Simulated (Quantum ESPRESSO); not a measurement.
Output of a Quantum ESPRESSO run (abridged):

```
     G-vector sticks info
     --------------------
     sticks:   dense  smooth     PW     G-vecs:    dense   smooth      PW
     Sum        1135    1135    337                25101    25101    4015

     bravais-lattice index     =            2
     lattice parameter (alat)  =       9.8058  a.u.
     unit-cell volume          =     235.7160 (a.u.)^3
     number of atoms/cell      =            2
     number of atomic types    =            2
     number of electrons       =        16.00
     number of Kohn-Sham states=           12
     kinetic-energy cutoff     =      85.0000  Ry
     charge density cutoff     =     340.0000  Ry
     scf convergence threshold =      1.0E-10
     mixing beta               =       0.7000
     number of iterations used =            8  plain     mixing
     Exchange-correlation= PBE
                           (   1   4   3   4   0   0   0)

     crystal axes: (cart. coord. in units of alat)
               a(1) = (  -0.500000   0.000000   0.500000 )
               a(2) = (   0.000000   0.500000   0.500000 )
               a(3) = (  -0.500000   0.500000   0.000000 )

     reciprocal axes: (cart. coord. in units 2 pi/alat)
               b(1) = ( -1.000000 -1.000000  1.000000 )
               b(2) = (  1.000000  1.000000  1.000000 )
               b(3) = ( -1.000000  1.000000 -1.000000 )

     ./Mg.upf
     Pseudo is Norm-conserving, Zval = 10.0
     Using radial grid of 1510 points,  4 beta functions with:

     ./S.upf
     Pseudo is Norm-conserving + core correction, Zval =  6.0
     Using radial grid of 1148 points,  6 beta functions with:

     atomic species   valence    mass     pseudopotential
     Mg               10.00    24.30500     Mg( 1.00)
     S                 6.00    32.06000     S ( 1.00)

     48 Sym. Ops., with inversion, found

   Cartesian axes

     site n.     atom                  positions (alat units)
         1        Mg     tau(   1) = (   0.0000000   0.0000000   0.0000000  )
         2        S      tau(   2) = (  -0.5000000   0.5000000   0.5000000  )

     number of k points=    56  Gaussian smearing, width (Ry)=  0.0037
                       cart. coord. in units 2pi/alat
        k(    1) = (   0.0000000   0.0000000   0.0000000), wk =   0.0015026
        k(    2) = (  -0.0909091   0.0909091  -0.0909091), wk =   0.0120210
        k(    3) = (  -0.1818182   0.1818182  -0.1818182), wk =   0.0120210
   [... 53 lines left out ...]

     Dense  grid:    25101 G-vectors     FFT dimensions: (  45,  45,  45)

     Initial potential from superposition of free atoms

     starting charge      15.9992, renormalised to      16.0000

     Self-consistent Calculation

     iteration #  1     ecut=    85.00 Ry     beta= 0.70
     Davidson diagonalization with overlap
     ethr =  1.00E-02,  avg # of iterations =  5.3

     Threshold (ethr) on eigenvalues was too large:
     Diagonalizing with lowered threshold

     Davidson diagonalization with overlap
     ethr =  5.68E-04,  avg # of iterations =  1.4

     total energy              =    -140.98541711 Ry
     estimated scf accuracy    <       0.08999214 Ry

     iteration #  2     ecut=    85.00 Ry     beta= 0.70
     Davidson diagonalization with overlap
     ethr =  5.62E-04,  avg # of iterations =  2.0

     total energy              =    -141.00792309 Ry
     estimated scf accuracy    <       0.01430588 Ry

     iteration #  3     ecut=    85.00 Ry     beta= 0.70
     Davidson diagonalization with overlap
     ethr =  8.94E-05,  avg # of iterations =  2.3

     total energy              =    -141.01053732 Ry
     estimated scf accuracy    <       0.00029877 Ry

   [... 4 blocks of this kind left out ...]

     iteration #  8     ecut=    85.00 Ry     beta= 0.70
     Davidson diagonalization with overlap
     ethr =  1.91E-12,  avg # of iterations =  3.4

     total energy              =    -141.01056362 Ry
     estimated scf accuracy    <          2.8E-10 Ry

     iteration #  9     ecut=    85.00 Ry     beta= 0.70
     Davidson diagonalization with overlap
     ethr =  1.75E-12,  avg # of iterations =  2.0

     End of self-consistent calculation

          k = 0.0000 0.0000 0.0000 (  3119 PWs)   bands (ev):

   -68.2949 -35.0501 -35.0501 -35.0501  -6.2496   6.4611   6.4611   6.4611
    10.2392  14.4098  14.4098  14.4098

          k =-0.0909 0.0909-0.0909 (  3125 PWs)   bands (ev):

   -68.2949 -35.0506 -35.0502 -35.0502  -6.1674   5.8444   6.4053   6.4053
    10.7396  14.1843  14.5679  14.5680

   [... 54 blocks of this kind left out ...]

     the Fermi energy is     8.5860 ev

!    total energy              =    -141.01056362 Ry
     estimated scf accuracy    <          4.1E-12 Ry
     smearing contrib. (-TS)   =      -0.00000000 Ry
     internal energy E=F+TS    =    -141.01056362 Ry

     The total energy is F=E-TS. E is the sum of the following terms:
     one-electron contribution =     -86.11899342 Ry
     hartree contribution      =      44.32197878 Ry
     xc contribution           =     -22.28875213 Ry
     ewald contribution        =     -76.92479685 Ry

     convergence has been achieved in   9 iterations

     Forces acting on atoms (cartesian axes, Ry/au):

     atom    1 type  1   force =     0.00000000    0.00000000   -0.00000000
     atom    2 type  2   force =     0.00000000   -0.00000000    0.00000000

     Total force =     0.000000     Total SCF correction =     0.000000

          total   stress  (Ry/bohr**3)                   (kbar)     P=       18.75
   0.00012745  -0.00000000  -0.00000000           18.75       -0.00       -0.00
  -0.00000000   0.00012745   0.00000000           -0.00       18.75        0.00
  -0.00000000   0.00000000   0.00012745           -0.00        0.00       18.75

   JOB DONE.
```

### Question
Write an input that gives this output.

### Answer
Other spellings and defaults could give the same log, and not every line can be read from it. The input that was run (DFT, PBE, plane waves, PseudoDojo standard norm-conserving (PBE) pseudopotentials):

```fortran
&control
   calculation = 'scf',
   prefix = 'MgS',
   outdir = './work',
   pseudo_dir = './',
   tprnfor = .true.,
   tstress = .true.,
/
&system
   ibrav = 2,
   A = 5.18900600,
   nat = 2,
   ntyp = 2,
   ecutwfc = 85,
   occupations = 'smearing',
   smearing = 'gauss',
   degauss = 0.0036749,
/
&electrons
   conv_thr = 1.0d-10,
/
ATOMIC_SPECIES
Mg    24.3050  Mg.upf
S     32.0600  S.upf
ATOMIC_POSITIONS alat
Mg    0.00000000    0.00000000    0.00000000
S    -0.50000000    0.50000000    0.50000000
K_POINTS automatic
11 11 11  0 0 0
```

The starting cell comes from a database of computed structures (which also holds hypothetical and non-ambient phases and stackings), without a prior relaxation at this level. Its lattice was rescaled by a random factor within 2.5 % of one.
